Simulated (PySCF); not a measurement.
Gas-phase reaction: 3 SiH2Cl2 + 2 SiH + O2 = 2 SiCl3OH + c-Si3H6

Energies from PySCF, thermal terms from the rigid-rotor harmonic-oscillator model, ideal gas at 1 bar. † marks an energy on the PBE0/def2-TZVP geometry and frequencies. Open shells (unrestricted): SiH (multiplicity 2, electronic degeneracy 4), O2 (multiplicity 3); the rest are closed-shell singlets. Spin-orbit splitting is ignored; it lowers the true energy and changes the entropy of SiH. B3LYP is the form with VWN-RPA correlation. SiCl3OH, c-Si3H6: computed as isolated molecules; such fragments, hydroxides, amides, oligomers or adducts are transient or little studied in the gas. The harmonic model lacks anharmonicity and excited electronic states, which grow with temperature; levels with a mode under 35 cm⁻¹ are left out. Internal rotation in SiCl3OH is treated as a harmonic vibration of one conformer, which makes the entropy rough.

ΔH° and ΔS° at 298 K: B3LYP/def2-TZVP† -1085 kJ, -451 J/K; HF/def2-TZVP† -927 kJ, -451 J/K; PBE/def2-TZVP† -1147 kJ, -451 J/K; r2SCAN/def2-TZVP† -1192 kJ, -451 J/K; LDA/def2-TZVP† -1341 kJ, -451 J/K.

Question: With the heat capacities included, give log10 K (1 bar) at 1000, 1200, 1400, 1600, 2000 K from B3LYP/def2-TZVP†, HF/def2-TZVP†, PBE/def2-TZVP†, r2SCAN/def2-TZVP†, LDA/def2-TZVP†.

Answer: 
| T (K) | B3LYP/def2-TZVP† | HF/def2-TZVP† | PBE/def2-TZVP† | r2SCAN/def2-TZVP† | LDA/def2-TZVP† |
|---|---|---|---|---|---|
| 1000 | 34.0 | 25.7 | 37.2 | 39.6 | 47.4 |
| 1200 | 24.8 | 17.9 | 27.5 | 29.5 | 35.9 |
| 1400 | 18.3 | 12.3 | 20.6 | 22.3 | 27.8 |
| 1600 | 13.4 | 8.2 | 15.4 | 16.9 | 21.7 |
| 2000 | 6.6 | 2.5 | 8.2 | 9.4 | 13.3 |
